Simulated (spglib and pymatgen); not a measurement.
HgRhF6: a form to analyse

Space group R-3, hexagonal axes (No. 148); a = b = 5.1149 Å, c = 14.6629 Å, α = β = 90.00°, γ = 120.00°

```
atom  site  symmetry       x       y       z
----  ----  --------  ------  ------  ------
Hg      3b       -3.  0.0000  0.0000  0.5000
Rh      3a       -3.  0.0000  0.0000  0.0000
F      18f         1  0.3490  0.0461  0.2565
```

### Question
Which lines does a powder of this crystal give with Cu Kα radiation (λ = 1.54184 Å)?

### Answer
Simulated powder pattern, Cu Kα, λ = 1.54184 Å (kinematic, ideal powder, no thermal factors, no anomalous dispersion; the 30 strongest lines at most, above 1 %, up to 2θ = 90°):

```
2θ (°)  I/Imax (%)                       hkl
------  ----------  ------------------------
18.15          3.5                    (0003)
20.95          7.3                (1 0 -1 1)
23.46          100                (0 1 -1 2)
31.68           49                (1 0 -1 4)
35.09           24                (1 1 -2 0)
36.75          4.2                (0 1 -1 5)
36.78          4.2                    (0006)
39.78           10    (2 -1 -1 3)+(1 1 -2 3)
41.22          4.1                (0 2 -2 1)
42.64           22                (2 0 -2 2)
47.99           13                (0 2 -2 4)
48.05          2.0                (1 0 -1 7)
51.74           32    (1 1 -2 6)+(2 -1 -1 6)
54.15           10                (0 1 -1 8)
55.22          2.3    (2 1 -3 1)+(3 -1 -2 1)
56.37           18    (1 2 -3 2)+(3 -2 -1 2)
60.82           15    (2 1 -3 4)+(3 -1 -2 4)
62.95           10                (3 0 -3 0)
66.18          5.7                (2 0 -2 8)
67.26          5.2               (1 0 -1 10)
74.15          3.3                (2 2 -4 0)
75.18          4.8     (3 0 -3 6)+(0 3 -3 6)
77.17          7.7    (3 -2 -1 8)+(1 2 -3 8)
78.18          4.0               (0 2 -2 10)
79.02          6.9    (4 -1 -3 2)+(3 1 -4 2)
82.87          6.7    (4 -3 -1 4)+(1 3 -4 4)
85.75          6.9    (4 -2 -2 6)+(2 2 -4 6)
88.68          5.4  (3 -1 -2 10)+(2 1 -3 10)
88.73          4.4  (2 -1 -1 12)+(1 1 -2 12)
89.50          2.8                (0 4 -4 2)
```

The structure is the DFT-relaxed one (GGA, GGA+U or r2SCAN) of Materials Project entry mp-15639. By spglib and pymatgen, symprec 0.01 Å.
